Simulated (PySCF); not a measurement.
Na3, SMILES [Na][Na][Na] (connectivity only; charge and spin as stated), neutral, multiplicity 2.

The structure is a stationary point at B3LYP-D3(BJ)/def2-TZVP.

Computed with B3LYP-D3(BJ)/def2-TZVP (PySCF).

Frequencies are harmonic and unscaled.

Computed vibrational spectrum:
| mode | ν (cm⁻¹) | IR (km/mol) | moving atoms (share of kinetic energy) |
|---|---|---|---|
| 1 | 38 | 1.4 | Na 100 % |
| 2 | 101 | 7.8 | Na 100 % |
| 3 | 132 | 1.1 | Na 100 % |
